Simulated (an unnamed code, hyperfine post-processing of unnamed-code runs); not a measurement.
# Reading the 7Li spectrum of Li2Mn5P4O16

Calculated values: DFT, PBEsol+U, plane-wave PAW, default files (PAW set soft_2), collinear spin, scalar-relativistic (unnamed code), contact and point-dipole shifts scaled to 298 K with Θ = 0 K (a pure Curie law); spin-only moments, above the ordering temperature.

```xyz
27
Lattice="5.3519 0.0000 0.0000 -1.7399 8.0907 0.0000 -0.0315 -3.1285 7.7692" Properties=species:S:1:pos:R:3 pbc="T T T"
Mn    3.4989    5.3901    1.5964
Mn    0.9388    3.8072    2.7177
Mn    2.6417    1.1551    5.0515
Mn    0.0000    0.0000    0.0000
Mn    0.0816   -0.4279    6.1728
P     3.3885    4.5384    4.5655
P     0.7549    2.5800    7.6657
P     2.8257    2.3822    0.1035
P     0.1920    0.4238    3.2037
O     2.0883    6.3889    0.4461
O     0.0911    5.0026    1.1166
O     3.0449    5.4620    5.7845
O    -0.4566    4.6257    4.2221
O     2.5291    5.0874    3.3746
O    -0.1401    3.7111    7.1276
O     2.5435    3.4386    1.1835
O     2.8865    3.1317    4.8641
O     0.6940    1.8305    2.9051
O     1.0370    1.5236    6.5857
O     3.7206    1.2511    0.6416
O     1.0514   -0.1252    4.3946
O     4.0371    0.3365    3.5471
O     0.5356   -0.4998    1.9847
O     3.4894   -0.0404    6.6526
O     1.4922   -1.4267    7.3231
Li    0.6142    5.0189    5.8577
Li    2.9663   -0.0567    1.9115
```

7Li MAS at 2.35 T (38.9 MHz), 40 kHz, 298 K; contact and dipolar shift alone, no orbital or quadrupolar part; lines under 1.5 % of the strongest are left out. Lines of the NMR spectrum (strongest = 100):

```tsv
position (ppm)	intensity
-934.9	12
93.7	100
1122.2	9.0
2150.8	2.4
```

Q: Find the isotropic shifts among the lines and assign them to the Li sites.

Sidebands are spaced by 1029 ppm (the spinning rate over the resonance of 38.9 MHz). An isotropic line need not be the tallest: it is the area-weighted centre of its own family of sidebands, and the one that stays put when the rate is changed. Isotropic shifts: 94 ppm for atom 26 and the 1 atom equivalent to it (5 Mn through links of 81° (1), 96 to 104° (3), 107° (1) and 116° (1)), reduced anisotropy 1222 ppm.

Wall times in the study that this comes from, which may hold more runs than are used here (unnamed code, Li2Mn5P4O16, 27 atoms, k-mesh 4×3×3, cutoff 420 eV), all on 4 threads of Arm Neoverse V2, shared host:

| run | level | runs | wall time |
| --- | --- | --- | --- |
| relaxation of atoms and fields at the nuclei | PBEsol+U, spin-polarised | 1 | 9 min |
| SCF and fields at the nuclei | PBEsol+U, spin-polarised | 5 | 49 to 84 s each |
| SCF and fields at the nuclei | LDA+U, spin-polarised | 1 | 51 s |

[Logs are printed without paths, hosts, clocks, repeated set-up lines and the standing remarks that a program may print on its own settings, such as how far it seeks lower states.]

[Hosts, paths, dates, database ids (printed as entryN), source tags and the programs' standing remarks are cut or masked in the printed files.]
